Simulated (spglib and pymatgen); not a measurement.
Simulated powder pattern, Fe Kα, λ = 1.93735 Å (kinematic, ideal powder, no thermal factors, no anomalous dispersion; the 14 strongest lines at most, above 1 %, up to 2θ = 90°):

```csv
2θ (°),I/Imax (%)
28.73,20
35.75,16
36.48,22
37.12,14
39.14,49
44.74,100
45.35,53
53.51,56
66.49,16
69.24,17
72.69,28
79.08,19
83.39,7.9
89.21,11
```

### Question
To which candidate does the pattern belong?
(A) Ho2Ga3Ni, Cm (No. 8), a = 10.1122 Å, b = 4.2944 Å, c = 7.0277 Å, α = γ = 90.00°, β = 132.88°
(B) Ho5Sb2Pd, Pnma (No. 62), a = 12.1219 Å, b = 8.9342 Å, c = 7.9265 Å, α = β = γ = 90.00°
(C) Ho2NiSb4, P-4m2 (No. 115), a = b = 4.3038 Å, c = 9.2853 Å, α = β = γ = 90.00°
(D) Ho4Ga21Ni10, C2/m (No. 12), a = 20.9109 Å, b = 4.0682 Å, c = 15.4343 Å, α = γ = 90.00°, β = 124.87°

### Answer
C, Ho2NiSb4, P-4m2 (No. 115), a = b = 4.3038 Å, c = 9.2853 Å, α = β = γ = 90.00°

Other candidates: Ho5Sb2Pd, DFT-relaxed, Materials Project mp-1200650; Ho4Ga21Ni10, DFT-relaxed, Materials Project mp-581730; Ho2Ga3Ni, DFT-relaxed, Materials Project mp-1224099.

Coordinates from mp-1223952 of the Materials Project (computed, not measured). By spglib and pymatgen, symprec 0.01 Å.
